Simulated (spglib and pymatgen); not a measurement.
This cell was written in a non-standard basis with a shifted origin.

```
CELL_PARAMETERS angstrom
      1.69259    -5.06325    -6.83801
      0.52723     0.90678    -6.04398
      7.16485    -4.89008    -0.10866
ATOMIC_POSITIONS crystal
  Cu 0.53869 0.98580 0.45291
  Cu 0.03869 0.98580 0.45291
  Cu 0.53869 0.98580 0.95291
  Cu 0.03869 0.98580 0.95291
  Se 0.31931 0.81487 0.56260
  Se 0.03869 0.59549 0.56260
  Se 0.81931 0.59549 0.06260
  Se 0.03869 0.37611 0.34322
  Se 0.75807 0.15673 0.34322
  Se 0.53869 0.59549 0.84322
  Se 0.25807 0.37611 0.84322
  Se 0.53869 0.37611 0.06260
```

### Question
Determine the space group and list the independent atoms.

### Answer
Cubic, point group m-3, Pearson symbol cP12; the primitive cell holds 12 atoms. Sites, in one of the equivalent choices of origin:

Space group Pa-3 (No. 205); a = 6.1343 Å, b = 6.1343 Å, c = 6.1343 Å, α = 90.00°, β = 90.00°, γ = 90.00°

| atom | site | symmetry | x | y | z |
|---|---|---|---|---|---|
| Cu | 4a | .-3. | 0.0000 | 0.0000 | 0.0000 |
| Se | 8c | .3. | 0.3903 | 0.3903 | 0.3903 |

Structure: Materials Project mp-2280, relaxed with DFT. Analysis: spglib and pymatgen, 0.01 Å.
